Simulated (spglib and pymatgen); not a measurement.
```
Zr2ZnAg2F14
1.0
    4.49351    -3.35925     0.00000
    4.49351     3.35925     0.00000
   -0.15499     0.00000     9.42930
Zr Zn Ag F
2 1 2 14
Cartesian
  7.82295   0.00000   7.56041
  1.00908   0.00000   1.86889
  4.49351   0.00000   0.00000
  2.66810   0.00000   5.80467
  6.16393   0.00000   3.62462
  0.00000   0.00000   0.00000
  3.33232   1.38535   8.26006
  5.49971  -1.38535   1.16923
  5.49971   1.38535   1.16923
  3.33232  -1.38535   8.26006
  5.84379   0.00000   8.06582
  2.98824   0.00000   1.36348
  0.74075   0.00000   6.82115
  8.09128   0.00000   2.60814
  2.79509   2.13648   5.89708
  6.03694  -2.13648   3.53221
  6.03694   2.13648   3.53221
  2.79509  -2.13648   5.89708
  4.41601   0.00000   4.71465
```

### Question
Compute the reciprocal basis b1, b2, b3 (a_i·b_j = 2π δ_ij).

### Answer
rows in 1/Å:
```
 0.6991  -0.9352   0.0115
 0.6991   0.9352   0.0115
 0.0000   0.0000   0.6663
```

Zone volume 0.8714 Å⁻³.

### Question
Reduce the Γ-centred 6×6×4 Monkhorst–Pack mesh by symmetry and time reversal: how many points are left?

### Answer
47 of 144.

Structure: Materials Project mp-977584, relaxed with DFT. (spglib and pymatgen; tolerance 0.01 Å.)
